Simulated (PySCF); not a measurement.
Gas-phase reaction: 2 SnF2 + 2 O = Sn2O2 + 4 F

Computed with PySCF (xtb for GFN2) and rigid-rotor harmonic-oscillator thermochemistry at 1 bar. † marks an energy on the PBE0/def2-TZVP geometry and frequencies; other levels use their own. MP2 and CCSD(T) freeze the core. Open shells (unrestricted): O (multiplicity 3, electronic degeneracy 9), F (multiplicity 2, electronic degeneracy 6); the rest are closed-shell singlets. GFN2 has no spin-polarisation term. Spin-orbit splitting is ignored; it lowers the true energy and changes the entropy of O, F. Sn: scalar-relativistic def2 core potential, no spin-orbit coupling. Sn2O2: computed as isolated molecules; such fragments, hydroxides, amides, oligomers or adducts are transient or little studied in the gas. MP2 isn't extrapolated to the basis-set limit; its ΔH°(298 K) is 598.8 kJ in def2-SVP and 608.6 kJ in def2-TZVPP. CCSD(T) isn't extrapolated to the basis-set limit; its ΔH°(298 K) is 576.7 kJ in def2-SVP and 592.0 kJ in def2-TZVPP. The harmonic model lacks anharmonicity and excited electronic states, which grow with temperature; levels with a mode under 35 cm⁻¹ are left out.

ΔH° and ΔS° at 298 K: CCSD(T)/def2-SVP† 577 kJ, 68 J/K; GFN2-xTB 71 kJ, 60 J/K; M06-2X/def2-TZVP† 620 kJ, 68 J/K; MP2/def2-SVP† 599 kJ, 68 J/K.

**Question.** With the heat capacities included, give log10 K (1 bar) at 500, 1400, 1600, 1800, 2500 K from CCSD(T)/def2-SVP†, GFN2-xTB, M06-2X/def2-TZVP†, MP2/def2-SVP†.

**Answer.** 
| T (K) | CCSD(T)/def2-SVP† | GFN2-xTB | M06-2X/def2-TZVP† | MP2/def2-SVP† |
|---|---|---|---|---|
| 500 | -56.6 | -4.2 | -61.1 | -58.9 |
| 1400 | -17.6 | 0.8 | -19.2 | -18.4 |
| 1600 | -14.9 | 1.2 | -16.3 | -15.6 |
| 1800 | -12.7 | 1.5 | -14.0 | -13.4 |
| 2500 | -7.9 | 2.2 | -8.8 | -8.4 |
